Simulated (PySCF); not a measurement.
Gas-phase reaction: Ga₂O + 5 H₂O ⇌ 2 Ga(OH)₃ + 4 H

Method: PySCF energies (xtb for GFN2) plus ideal-gas RRHO corrections (1 bar). † marks an energy on the PBE0/def2-TZVP geometry and frequencies; other levels use their own. MP2 freezes the core. Open shells (unrestricted): H (multiplicity 2); the rest are closed-shell singlets. GFN2 has no spin-polarisation term. Ga: all electrons, no relativistic terms. Ga(OH)₃: computed as isolated molecules; such fragments, hydroxides, amides, oligomers or adducts are transient or little studied in the gas. MP2 isn't extrapolated to the basis-set limit.

MP2/def2-TZVPP† gives ΔH°(298 K) = 575 kJ.

Question: What do GFN2-xTB, LDA/def2-TZVP†, PBE/def2-SVP give?

Answer: GFN2-xTB: 789 kJ; LDA/def2-TZVP†: 660 kJ; PBE/def2-SVP: 584 kJ. For scale, ΔH°(298 K) is 575 kJ at this level, 666 kJ at ωB97M-V/def2-TZVP†, and runs from 440 to 789 kJ over the 19 levels computed.
